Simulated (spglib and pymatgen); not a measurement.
**NbBr₅: one structure**

Space group Pnma (No. 62); a = 13.3006 Å, b = 19.0808 Å, c = 6.3041 Å, α = β = γ = 90.00°

```tsv
atom	site	symmetry	x	y	z
Nb	8d	1	0.1248	0.1396	0.9929
Br	8d	1	0.2075	0.0590	0.2371
Br	4c	.m.	0.2012	0.2500	0.2179
Br	4c	.m.	0.0488	0.2500	0.7678
Br	8d	1	0.4731	0.1521	0.2783
Br	8d	1	0.2229	0.6519	0.2656
Br	8d	1	0.0421	0.0594	0.7480
```

Q: List the strongest reflections for Co Kα radiation (λ = 1.79026 Å).

A: Simulated powder pattern, Co Kα, λ = 1.79026 Å (kinematic, ideal powder, no thermal factors, no anomalous dispersion; the 30 strongest lines at most, above 1 %, up to 2θ = 90°):

| 2θ (°) | d (Å) | I/Imax (%) | hkl |
|---|---|---|---|
| 10.77 | 9.540 | 3.7 | (020) |
| 16.39 | 6.280 | 30 | (210) |
| 18.08 | 5.697 | 17 | (101) |
| 18.88 | 5.459 | 18 | (111) |
| 21.63 | 4.770 | 10 | (040) |
| 22.46 | 4.597 | 4.5 | (230) |
| 28.33 | 3.657 | 6.3 | (141) |
| 28.58 | 3.627 | 2.5 | (301) |
| 31.23 | 3.325 | 5.5 | (400) |
| 31.38 | 3.310 | 4.7 | (250) |
| 32.80 | 3.171 | 2.9 | (151) |
| 33.00 | 3.152 | 22 | (002) |
| 35.44 | 2.941 | 42 | (401) |
| 35.57 | 2.931 | 100 | (251) |
| 46.07 | 2.288 | 20 | (402) |
| 46.18 | 2.283 | 27 | (252) |
| 51.01 | 2.079 | 2.4 | (611) |
| 51.44 | 2.063 | 6.4 | (442) |
| 55.68 | 1.917 | 24 | (650) |
| 55.96 | 1.908 | 11 | (0 10 0) |
| 60.52 | 1.776 | 7.8 | (403) |
| 60.61 | 1.774 | 19 | (253) |
| 66.26 | 1.638 | 10.0 | (652)+(820) |
| 66.51 | 1.632 | 5.6 | (0 10 2) |
| 67.67 | 1.608 | 7.5 | (801) |
| 68.00 | 1.601 | 11 | (4 10 1) |
| 69.22 | 1.576 | 6.0 | (004) |
| 75.31 | 1.465 | 7.7 | (4 10 2) |
| 86.71 | 1.304 | 3.6 | (803) |
| 87.02 | 1.300 | 5.2 | (4 10 3) |

Coordinates from mp-28601 of the Materials Project (computed, not measured). (spglib and pymatgen; tolerance 0.01 Å.)
